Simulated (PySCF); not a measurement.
HCl₅Si₂, triplet, at the geometry of the source list (a higher spin typed on purpose: for a closed-shell molecule this is an excited state). Base run: PBE0/STO-3G run with PySCF.

The PySCF input:
```python
from pyscf import gto, scf, dft

mol = gto.M(
    atom='''
Cl    1.65900000   -1.91840000    0.81420000
Si    1.17790000   -0.19910000   -0.10660000
Cl    2.19790000    1.30160000    0.75540000
Si   -1.12390000    0.18820000    0.00540000
Cl   -1.83700000    0.34190000    1.89130000
Cl   -1.58630000    1.90450000   -0.96440000
Cl   -2.12550000   -1.31730000   -0.90570000
H     1.63790000   -0.30130000   -1.48950000
''',
    basis='sto-3g',
    spin=2,
    verbose=4,
)

mf = dft.UKS(mol)
mf.xc = 'pbe0'
mf.kernel()
```

Each row names what was changed in the base input (with any setting that the change needs).

```
change                                                                                                                  ΔE vs base (mEh)  fitting functions  dipole (D)
----------------------------------------------------------------------------------------------------------------------  ----------------  -----------------  ----------
base                                                                                                                               0.000                  -        2.34
auxbasis = even-tempered beta=2.0                                                                                                  0.041                579        2.35
auxbasis = def2-universal-jkfit                                                                                                   -4.558                914        2.34
only_dfj = on; auxbasis = def2-universal-jfit                                                                                     -9.477                368        2.34
auxbasis = cc-pvdz-jkfit                                                                                                          -0.727                807        2.34
auxbasis = cc-pvtz-ri                                                                                                            -47.216                884        2.34
exchange = seminumerical (SGX) (with mf = sgx.sgx_fit(mf, auxbasis='def2-universal-jfit'); with mf.with_df.dfj = True)            -9.478                368        2.34
auxbasis = def2-svp-ri                                                                                                           -3452.8                448        2.30
auxbasis = def2-tzvp-ri                                                                                                           -118.7                806        2.34
auxbasis = cc-pvqz-jkfit                                                                                                          -0.804               1087        2.34
```

A fitting set is made for a task (jfit for Coulomb, jkfit for Coulomb and exchange, ri for correlation) and for a family of orbital bases.

Open shells are given as the SCF converged; they aren't shown to be the lowest states, and a large step between rows can be another state.
